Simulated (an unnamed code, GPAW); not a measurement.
# STM contrast on Ta2CCl2 MXene bilayer, AA

What would a tunnelling microscope show on Ta2CCl2 MXene bilayer, AA?

Main program and level: GPAW 26.7.0 and the unnamed code; unnamed-code plane waves; layer without images along its normal, relaxation of atoms and in-plane cell, with D3(BJ) dispersion, in the first sound run; inputs show where later runs differ.

## Step 1: The starting structure

The cell holds 10 atoms: 4 Cl, 4 Ta and 2 C. Cell: a = 3.226 Å, b = 3.226 Å, c = 29.158 Å, α = 90.0°, β = 90.0°, γ = 120.0°. Regions: layer 1: Ta2CCl2 MXene, 5 atoms (2 Cl, 2 Ta and 1 C); layer 2: Ta2CCl2 MXene, 5 atoms (2 Cl, 2 Ta and 1 C). Vacuum lies along c.

## Step 2: Relaxation

Forces are removed first; all later runs use this geometry.

File input.yaml:

```yaml
crystal:
  lattice:
    - [3.22608, 0.0, 0.0]
    - [-1.61304, 2.7938672346, 0.0]
    - [0.0, 0.0, 29.1582525155]
  atoms:
    - { symbol: Cl, position: [0.3333333333, 0.6666666667, 0.2400692564] }
    - { symbol: Ta, position: [0.6666666667, 0.3333333333, 0.2997997876] }
    - { symbol: C, position: [0.0, 0.0, 0.343455532] }
    - { symbol: Ta, position: [0.3333333333, 0.6666666667, 0.3871112763] }
    - { symbol: Cl, position: [0.6666666667, 0.3333333333, 0.4468418075] }
    - { symbol: Cl, position: [0.3333333333, 0.6666666667, 0.5531581925] }
    - { symbol: Ta, position: [0.6666666667, 0.3333333333, 0.6128887237] }
    - { symbol: C, position: [0.0, 0.0, 0.656544468] }
    - { symbol: Ta, position: [0.3333333333, 0.6666666667, 0.7002002124] }
    - { symbol: Cl, position: [0.6666666667, 0.3333333333, 0.7599307436] }
  periodic: [true, true, false]
kpoints:
  mp_grid: { grid: [12, 12, 1] }
hamiltonian:
  xc: pbe
  dispersion: d3bj
scf:
  occupations: { method: fermi_dirac, width: 0.05 }
relax:
  f_tol: 0.01
  max_steps: 90
  cell: {}
```

Started as:

```
> dft run input.yaml --threads 4 --pin off --max-ram 8192MiB --backend cpu --events-out ev --progress --plain --runs-dir out
```

Numbers of over 12 decimals in the logs are rounded to 6 here.

The log of the run:

```text
Warning: crystal.periodic: the lattice vector that does not repeat stood 0.000° off the slab's normal, 29.158 Å along it as the deck builds it. The run solves the slab on a vector along the normal, 54.117 Å long, with every atom where it was (on the deck's vector they left 14.00 Å outside them, and the widest stretch free of ions among them is 3.10 Å). A fractional position that the run reports is one of the run's ce [...]
crystal.periodic: the lattice vector that does not repeat stood 0.000° off the slab's normal, 29.158 Å along it as the deck builds it. The run solves the slab on a vector along the normal, 54.117 Å long, with every atom where it was (on the deck's vector they left 14.00 Å outside them, and the widest stretch free of ions among them is 3.10 Å). A fractional position that the run reports is one of the run's cell, which [...]
Engine: dft, aarch64-unknown-linux-gnu
Pseudopotentials: kind: paw
Pseudopotential: Cl, paw, valence charge 7, recommended cutoff 420 eV (normal), Cl.paw
Pseudopotential: Ta, paw, valence charge 13, recommended cutoff 420 eV (normal), Ta.paw
Pseudopotential: C, paw, valence charge 4, recommended cutoff 420 eV (normal), C.paw
Functional definition: PBE
  parameter kappa = 0.804
  parameter beta = 0.066725
  exchange = pbe_x(kappa = kappa, mu = beta*pi^2/3)
  correlation = pbe_c(beta = beta)
Crystal: 10 atoms, lattice volume = 487.765 Å³
Basis set: ecut = 420 eV, 9709 PW (Γ), exchange–correlation on 48×48×750 points (8 copies of the dense FFT grid, shifted against one another)
Bands: 54, of which v1, the nominal top of the filled ones, is band 44 counted from 1 (43 counted from 0)
Symmetry: 12 space group operations
Space group: P-3m1 (ITA 164), of the structure as read, at distance tolerance 7.9e-5 Å
k-points: 19 of 144
Non-local potential: Cl, projectors of the file, l = 0: 2, l = 1: 2, l = 2: 2
Non-local potential: Ta, projectors of the file, l = 0: 3, l = 1: 2, l = 2: 2, l = 3: 1
Non-local potential: C, projectors of the file, l = 0: 2, l = 1: 2, l = 2: 1
PAW form: soft (Blöchl's): semilocal exchange-correlation on the pseudo side does not see the compensation charge
PAW one-centre angular grid: Cl, 110 points (default); XC on 64 Gauss nodes
PAW one-centre angular grid: Ta, 590 points (default); XC on 64 Gauss nodes
PAW one-centre angular grid: C, 110 points (default); XC on 64 Gauss nodes
Initial density: superposition of atomic densities (neutral atoms: chi_scale 0, normalization atom), corrected by the library's trained network
Initial wavefunctions: pseudopotential atomic-orbital guess
Functional: x = pbe(κ = 0.804, μ = 0.219515), c = pbe(β = 0.066725)
SCF iter   1: F=—  HF=-44559.702913 eV  |F-HF|=—  |Δ(HF+E_count)|=         —  Δρ=4.98e-3  dr2=1.10e0  ethr=1.77e-3  ⟨swp⟩=13.8  Hψ=7072  notcnv=0  defer=1
preconditioner: auto → LDOS  [metal: Δε(μ)=0.016 eV  Ē_g=9.074 eV  σ=0.050 eV  W_gap=0.08  n_scr=34 (ndim 8)  ℏωp=12.6 eV  f_vac=0.659  D(μ)=6.56/eV (n_scr^D=26)  β→1.0]
SCF iter   2: F=—  HF=-44559.558123 eV  |F-HF|=—  |Δ(HF+E_count)|=   1.45e-1  Δρ=2.22e-3  dr2=3.83e-2  ethr=1.24e-3  ⟨swp⟩=3.8  Hψ=1817  notcnv=0  defer=21
SCF iter   3: F=—  HF=-44559.555648 eV  |F-HF|=—  |Δ(HF+E_count)|=   2.48e-3  Δρ=8.90e-4  dr2=9.85e-3  ethr=4.35e-5  ⟨swp⟩=3.6  Hψ=2667  notcnv=0  defer=21
SCF iter   4: F=—  HF=-44559.554746 eV  |F-HF|=—  |Δ(HF+E_count)|=   9.02e-4  Δρ=3.79e-4  dr2=1.27e-3  ethr=1.12e-5  ⟨swp⟩=3.1  Hψ=1970  notcnv=0  defer=21
SCF iter   5: F=—  HF=-44559.554491 eV  |F-HF|=—  |Δ(HF+E_count)|=   2.55e-4  Δρ=1.01e-4  dr2=7.46e-5  ethr=1.44e-6  ⟨swp⟩=3.4  Hψ=2258  notcnv=0  defer=21
SCF iter   6: F=—  HF=-44559.554130 eV  |F-HF|=—  |Δ(HF+E_count)|=   3.60e-4  Δρ=2.68e-5  dr2=3.79e-6  ethr=8.48e-8  ⟨swp⟩=3.4  Hψ=2423  notcnv=0  defer=21
SCF iter   7: F=—  HF=-44559.554135 eV  |F-HF|=—  |Δ(HF+E_count)|=   5.03e-6  Δρ=7.07e-6  dr2=2.90e-7  ethr=4.30e-9  ⟨swp⟩=3.5  Hψ=2464  notcnv=0  defer=21
SCF iter   8: F=-44559.554136 eV  HF=-44559.554136 eV  |F-HF|=6.20e-8  |Δ(HF+E_count)|=   6.47e-7  Δρ=2.37e-6  dr2=3.40e-8  ethr=1.14e-10  ⟨swp⟩=7.4  Hψ=5213  notcnv=0
SCF 1 converged in 8 iterations: F = -44559.554136 eV  dr2 = 3.40e-8
  greatest PAW one-centre occupation: 0.999 electrons in one spin orbital (limit 2), on the Ta atom at site 6 (counted from 0), in its partial waves of l = 0
relax step   1: F+E_penalty+E_count = -44559.55413602 eV  Δ(F+E_penalty+E_count) = +0.000e0 eV  max|allowed force component| = 3.980e0 eV/Å  Δτ_max = 0.0000 Å  P = -7.220 N/m  Ω = 487.765 Å³  fix = [c, alpha, beta]  reactions: c -0.000 N/m  (8 SCF iters, dr2 threshold 1.00e-7 eV, accepted)
Crystal: 10 atoms, lattice volume = 485.411 Å³
Basis set: ecut = 420 eV, 9661 PW (Γ), exchange–correlation on 48×48×750 points (8 copies of the dense FFT grid, shifted against one another)
Initial density: handed on by an earlier stage of this run
Initial wavefunctions: those handed on with the density
iter 1 solved again at ethr=9.58e-4 eV; its pass at ethr=3.10e-3 eV (dr2=8.43e-1 eV) is discarded
SCF iter   1: F=—  HF=-44561.267668 eV  |F-HF|=—  |Δ(HF+E_count)|=         —  Δρ=1.21e-2  dr2=8.41e-1  ethr=9.58e-4  ⟨swp⟩=2.1  Hψ=7851  notcnv=0
preconditioner: auto → LDOS  [metal: Δε(μ)=0.031 eV  Ē_g=9.439 eV  σ=0.050 eV  W_gap=0.15  n_scr=34 (ndim 8)  ℏωp=12.6 eV  f_vac=0.661  D(μ)=1.96/eV (n_scr^D=14)  β→1.0]
SCF iter   2: F=—  HF=-44561.427894 eV  |F-HF|=—  |Δ(HF+E_count)|=   1.60e-1  Δρ=1.24e-2  dr2=1.34e0  ethr=9.55e-4  ⟨swp⟩=5.4  Hψ=2823  notcnv=0
SCF iter   3: F=—  HF=-44561.065645 eV  |F-HF|=—  |Δ(HF+E_count)|=   3.62e-1  Δρ=1.39e-3  dr2=5.61e-3  ethr=9.55e-4  ⟨swp⟩=4.0  Hψ=2438  notcnv=0  defer=38
SCF iter   4: F=—  HF=-44561.073239 eV  |F-HF|=—  |Δ(HF+E_count)|=   7.59e-3  Δρ=7.74e-4  dr2=3.46e-3  ethr=6.37e-6  ⟨swp⟩=4.4  Hψ=3101  notcnv=0  defer=38
SCF iter   5: F=—  HF=-44561.072013 eV  |F-HF|=—  |Δ(HF+E_count)|=   1.23e-3  Δρ=2.54e-4  dr2=2.20e-4  ethr=3.93e-6  ⟨swp⟩=3.2  Hψ=2118  notcnv=0  defer=38
SCF iter   6: F=—  HF=-44561.071745 eV  |F-HF|=—  |Δ(HF+E_count)|=   2.67e-4  Δρ=1.23e-4  dr2=1.33e-4  ethr=2.50e-7  ⟨swp⟩=3.4  Hψ=2450  notcnv=0  defer=38
SCF iter   7: F=—  HF=-44561.071713 eV  |F-HF|=—  |Δ(HF+E_count)|=   3.22e-5  Δρ=3.73e-5  dr2=6.08e-6  ethr=1.51e-7  ⟨swp⟩=3.5  Hψ=2305  notcnv=0  defer=38
SCF iter   8: F=-44561.071713 eV  HF=-44561.071713 eV  |F-HF|=1.82e-7  |Δ(HF+E_count)|=   6.10e-7  Δρ=6.29e-6  dr2=1.39e-7  ethr=1.14e-9  ⟨swp⟩=8.1  Hψ=5681  notcnv=0
SCF 2 converged in 8 iterations: F = -44561.071713 eV  dr2 = 1.39e-7
[...]
SCF iter   6: F=—  HF=-44561.263516 eV  |F-HF|=—  |Δ(HF+E_count)|=   3.52e-4  Δρ=2.33e-5  dr2=1.28e-6  ethr=2.28e-8  ⟨swp⟩=3.5  Hψ=2413  notcnv=0  defer=10
SCF iter   7: F=-44561.263519 eV  HF=-44561.263519 eV  |F-HF|=1.53e-8  |Δ(HF+E_count)|=   2.60e-6  Δρ=5.51e-6  dr2=2.38e-7  ethr=1.14e-9  ⟨swp⟩=7.2  Hψ=5057  notcnv=0
SCF 3 converged in 7 iterations: F = -44561.263519 eV  dr2 = 2.38e-7
relax step   3: F+E_penalty+E_count = -44561.26351884 eV  Δ(F+E_penalty+E_count) = -1.918e-1 eV  max|allowed force component| = 1.224e-1 eV/Å  Δτ_max = 0.1934 Å  P = -1.697 N/m  Ω = 511.326 Å³  energy of the carried Pulay correction = -4.508e-3 eV  fix = [c, alpha, beta]  reactions: c -0.000 N/m  (7 SCF iters, dr2 threshold 1.00e-6 eV, accepted)
[...]
relax step   4: F+E_penalty+E_count = -44561.28099646 eV  Δ(F+E_penalty+E_count) = -1.748e-2 eV  max|allowed force component| = 2.316e-1 eV/Å  Δτ_max = 0.1563 Å  P = -0.995 N/m  Ω = 505.469 Å³  energy of the carried Pulay correction = -3.407e-3 eV  fix = [c, alpha, beta]  reactions: c -0.000 N/m  (8 SCF iters, dr2 threshold 1.00e-6 eV, accepted)
[...]
relax step   5: F+E_penalty+E_count = -44561.28528017 eV  Δ(F+E_penalty+E_count) = -4.284e-3 eV  max|allowed force component| = 4.823e-2 eV/Å  Δτ_max = 0.0391 Å  P = -0.059 N/m  Ω = 505.856 Å³  energy of the carried Pulay correction = -3.480e-3 eV  fix = [c, alpha, beta]  reactions: c -0.000 N/m  (7 SCF iters, dr2 threshold 1.00e-6 eV, accepted)
[...]
relax step   6: F+E_penalty+E_count = -44561.28552011 eV  Δ(F+E_penalty+E_count) = -2.399e-4 eV  max|allowed force component| = 1.176e-2 eV/Å  Δτ_max = 0.0119 Å  P = -0.032 N/m  Ω = 505.666 Å³  energy of the carried Pulay correction = -3.445e-3 eV  fix = [c, alpha, beta]  reactions: c -0.000 N/m  (7 SCF iters, dr2 threshold 1.45e-7 eV, accepted)
[...]
relax step   7: F+E_penalty+E_count = -44561.28554012 eV  Δ(F+E_penalty+E_count) = -2.001e-5 eV  max|allowed force component| = 4.578e-3 eV/Å  Δτ_max = 0.0009 Å  P = -0.011 N/m  Ω = 505.602 Å³  energy of the carried Pulay correction = -3.432e-3 eV  fix = [c, alpha, beta]  reactions: c -0.000 N/m  (6 SCF iters, dr2 threshold 8.64e-9 eV, accepted)
[...]
relax step   8: F+E_penalty+E_count = -44561.28996243 eV  Δ(F+E_penalty+E_count) = -4.422e-3 eV  max|allowed force component| = 4.856e-3 eV/Å  Δτ_max = 0.0000 Å  P = +0.070 N/m  Ω = 505.602 Å³  fix = [c, alpha, beta]  reactions: c +0.000 N/m  stress off target by 7.01e-2 N/m on what of the cell is left free  SCF on the basis re-selected at this cell (its energy is not comparable with the rows above)  (7 SCF iters)
[...]
relax step   9: F+E_penalty+E_count = -44561.28993753 eV  Δ(F+E_penalty+E_count) = +2.489e-5 eV  max|allowed force component| = 3.047e-4 eV/Å  Δτ_max = 0.0012 Å  P = -0.000 N/m  Ω = 505.788 Å³  energy of the carried Pulay correction = -3.613e-5 eV  fix = [c, alpha, beta]  reactions: c -0.000 N/m  (6 SCF iters, dr2 threshold 1.94e-9 eV, accepted)
iter 1 solved again at ethr=2.13e-7 eV; its pass at ethr=3.10e-3 eV (dr2=1.87e-4 eV) is discarded
SCF iter   1: F=—  HF=-44561.289938 eV  |F-HF|=—  |Δ(HF+E_count)|=         —  Δρ=1.84e-5  dr2=3.87e-8  ethr=2.13e-7  ⟨swp⟩=7.2  Hψ=12344  notcnv=0
eigensolver tolerance schedule: the retry pair's looser diagonalisation over-reported the residual by 4830.20 of it (diagonalisation noise at 0.50 of the residual, at the tolerance the schedule requests for it); recorded, not acted on — ethr = c·dr2/N_el stays at c = 1.0e-1
SCF iter   2: F=—  HF=-44561.289991 eV  |F-HF|=—  |Δ(HF+E_count)|=   5.32e-5  Δρ=1.29e-6  dr2=6.77e-9  ethr=4.40e-11  ⟨swp⟩=6.4  Hψ=4326  notcnv=0
SCF iter   3: F=—  HF=-44561.289991 eV  |F-HF|=—  |Δ(HF+E_count)|=   4.80e-7  Δρ=5.09e-7  dr2=2.58e-9  ethr=7.70e-12  ⟨swp⟩=3.8  Hψ=2755  notcnv=0
SCF iter   4: F=—  HF=-44561.289991 eV  |F-HF|=—  |Δ(HF+E_count)|=   4.75e-7  Δρ=9.17e-8  dr2=5.14e-11  ethr=2.94e-12  ⟨swp⟩=3.2  Hψ=1852  notcnv=0
SCF iter   5: F=-44561.289991 eV  HF=-44561.289991 eV  |F-HF|=2.98e-10  |Δ(HF+E_count)|=   6.34e-9  Δρ=3.01e-8  dr2=1.10e-11  ethr=1.00e-12  ⟨swp⟩=11.6  Hψ=7949  notcnv=0
SCF 10 converged in 5 iterations: F = -44561.289991 eV  dr2 = 1.10e-11
relax step  10: F+E_penalty+E_count = -44561.28999116 eV  Δ(F+E_penalty+E_count) = -5.363e-5 eV  max|allowed force component| = 3.133e-4 eV/Å  Δτ_max = 0.0000 Å  P = +0.000 N/m  Ω = 505.788 Å³  fix = [c, alpha, beta]  reactions: c +0.000 N/m  stress off target by 8.44e-6 N/m on what of the cell is left free  SCF on the basis re-selected at this cell (its energy is not comparable with the rows above)  (5 SCF iters)
basis re-selected at this cell: Δ(F+E_penalty+E_count) = -5.363e-5 eV, ΔP = +0.000 N/m vs the last step (what re-selecting the basis moved, of the pressure what is left beyond the Pulay correction that the steps carried, after the strain that the cell walked since its last selection, with what the two solves' SCF thresholds leave and, on support functions, any second-order correction that the steps lacked; it is no m [...]
SCF converged after 5 iterations
Free energy (F): -44561.289991 eV
Harris-Foulkes:  -44561.289991 eV  (|F-HF|=2.98e-10)
Internal energy: -44561.272358 eV  (E = F + TS)
E sigma→0 (E₀):  -44561.281175 eV
Entropy (-TS):   -0.017633 eV (-1.763 meV/atom)
Fermi energy:    -3.610115 eV
--- Per-component energies (eV) ---
  E_band       = -2150.092384
  E_kinetic    = 2300.077252
  E_local      = -607682.966507  (includes V_loc(G=0)·N_el)
  E_nonlocal   = 227.412440
  E_hartree    = 302445.658851
  E_xc         = -1403.865904
  E_vxc        = -1430.946720  (∫ρ·V_xc dr)
  E_paw        = -36423.459763  (= ΣΔE_a)
  E_vpaw       = -454.988106  (= ΣTr[D̂ρ^β])
  E_aug_tail   = 0.000937  (compensation charges beyond the density's cutoff)
  E_ewald      = 295979.261432
  E_disp       = -3.391096  (pairwise vdW)
  E_smearing   = -0.017633  (= −TS)
  E_closure    = 0.000000  (closes the sum)
  Σ components = -44561.289991   (vs F -44561.289991, Δ=0.00e0)
--- Forces (eV/Å), atoms counted from 1 ---
  atom   1  Cl     0.00000000     0.00000000     0.00031333
  atom   2  Ta    -0.00000000    -0.00000000     0.00011770
  atom   3  C      0.00000000     0.00000000    -0.00023570
  atom   4  Ta    -0.00000000     0.00000000     0.00019690
  atom   5  Cl    -0.00000000     0.00000000    -0.00001728
  atom   6  Cl     0.00000000     0.00000000     0.00001728
  atom   7  Ta    -0.00000000    -0.00000000    -0.00019690
  atom   8  C      0.00000000    -0.00000000     0.00023570
  atom   9  Ta    -0.00000000     0.00000000    -0.00011770
  atom  10  Cl    -0.00000000    -0.00000000    -0.00031333
  max |Σ_I F_I| component: 9.02e-17 eV/Å
--- 2D stress c σ (N/m, compression-positive) ---
        0.000008       0.000000      -0.000000
        0.000000       0.000008       0.000000
       -0.000000       0.000000       0.000000
  P = ½ c Tr σ = 0.0000 N/m
--- Relaxed structure (8 steps of the walk, 8 accepted, 2 SCFs on fresh bases) ---
  F+E_penalty+E_count = -44561.28999116 eV   max|allowed force component| = 3.133e-4 eV/Å   (the final SCF, on the basis selected at the relaxed cell)
  cell:  # Å, volume = 505.7879 Å³
    - [3.285141, 0.0, 0]
    - [-1.642571, 2.845016, 0]
    - [0, 0, 54.116505]
  atoms:
    - { symbol: Cl, position: [0.333333, 0.666667, 0.135068] }
    - { symbol: Ta, position: [0.666667, 0.333333, 0.168574] }
    - { symbol: C, position: [7.164482948565363e-18, 0, 0.188387] }
    - { symbol: Ta, position: [0.333333, 0.666667, 0.208241] }
    - { symbol: Cl, position: [0.666667, 0.333333, 0.241596] }
    - { symbol: Cl, position: [0.333333, 0.666667, 0.297209] }
    - { symbol: Ta, position: [0.666667, 0.333333, 0.330564] }
    - { symbol: C, position: [-7.164482948565751e-18, 0, 0.350418] }
    - { symbol: Ta, position: [0.333333, 0.666667, 0.370231] }
    - { symbol: Cl, position: [0.666667, 0.333333, 0.403737] }
```

Wall time 80 s (4 threads of Arm Neoverse V1, shared host); peak memory 1.3 GiB; 5.2 min of CPU time.

Step by step:

```csv
step,energy less that of the first step (eV),largest force component (eV/Å),volume (Å³)
1,0.0000,3.9802,487.76
2,-1.5176,1.1930,485.41
3,-1.7094,0.1224,511.33
4,-1.7269,0.2316,505.47
5,-1.7311,0.0482,505.86
6,-1.7314,0.0118,505.67
7,-1.7314,0.0046,505.60
8*,-1.7358,0.0049,505.60
9,-1.7358,0.0003,505.79
10*,-1.7359,0.0003,505.79
```

Relaxation steps marked * repeat the geometry before them on a plane-wave basis chosen anew for their cell, so energy and pressure can jump there.

The run keeps the 12 symmetry operations that it works with, so distortions that break them were not tested.

```csv
cell as run,before,after,change
a (Å),3.226,3.285,+1.8 %
b (Å),3.226,3.285,+1.8 %
```

The atoms that moved most (Å, along periodic axes as changes of fractional coordinates times the final cell, across vacuum about the mean position):

```csv
atom,dx,dy,dz,length
Ta9,0.000,0.000,-0.381,0.381
Ta2,0.000,0.000,0.381,0.381
Cl1,0.000,0.000,0.309,0.309
Cl10,0.000,0.000,-0.309,0.309
C3,0.000,0.000,0.180,0.180
C8,0.000,0.000,-0.180,0.180
Cl5,0.000,0.000,0.045,0.045
Cl6,0.000,0.000,-0.045,0.045
```

The relaxed structure:

```cif
data_structure
_symmetry_space_group_name_H-M 'P 1'
_symmetry_Int_Tables_number 1
_cell_length_a 3.2851
_cell_length_b 3.2851
_cell_length_c 54.1165
_cell_angle_alpha 90.000
_cell_angle_beta 90.000
_cell_angle_gamma 120.000
_cell_volume 505.79
loop_
_atom_site_label
_atom_site_type_symbol
_atom_site_fract_x
_atom_site_fract_y
_atom_site_fract_z
_atom_site_occupancy
Cl1 Cl 0.33333 0.66667 0.13507 1
Ta2 Ta 0.66667 0.33333 0.16857 1
C3 C 0.00000 0.00000 0.18839 1
Ta4 Ta 0.33333 0.66667 0.20824 1
Cl5 Cl 0.66667 0.33333 0.24160 1
Cl6 Cl 0.33333 0.66667 0.29721 1
Ta7 Ta 0.66667 0.33333 0.33056 1
C8 C 0.00000 0.00000 0.35042 1
Ta9 Ta 0.33333 0.66667 0.37023 1
Cl10 Cl 0.66667 0.33333 0.40374 1
```

Numbers from this step:

```yaml
free_energy: -44561.2900 eV
smearing_term_ts: 0.01763 eV
symmetry_operations: 12
```

The relaxation lowered the energy of the cell by 1.74 eV.

(Continued in part 2 of 3.)

[Logs are printed without paths, hosts, clocks, repeated set-up lines and the standing remarks that a program may print on its own settings, such as how far it seeks lower states.]

[Hosts, paths, dates, database ids (printed as entryN), source tags and the programs' standing remarks are cut or masked in the printed files.]
